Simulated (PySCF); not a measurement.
B3LYP has the VWN-RPA correlation part, as in Gaussian. 

Cartesian coordinates (Å):
```xyz
4

Br     2.1052    -0.1769    -0.1843
Si     0.0005     0.0000     0.5471
Br    -0.8996     1.9117    -0.1814
Br    -1.2060    -1.7348    -0.1814
```
Charge 0, spin multiplicity 2.

**Question.** Give the total energy, dipole moment and highest occupied spin orbital at the level B3LYP-D3(BJ)/def2-TZVP (PySCF).

**Answer.** 
```
Quantity                              Result
-----------------------------  -------------
total energy                   -8012.1853 Ha
dipole moment                         0.50 D
highest occupied spin orbital       -6.70 eV
```
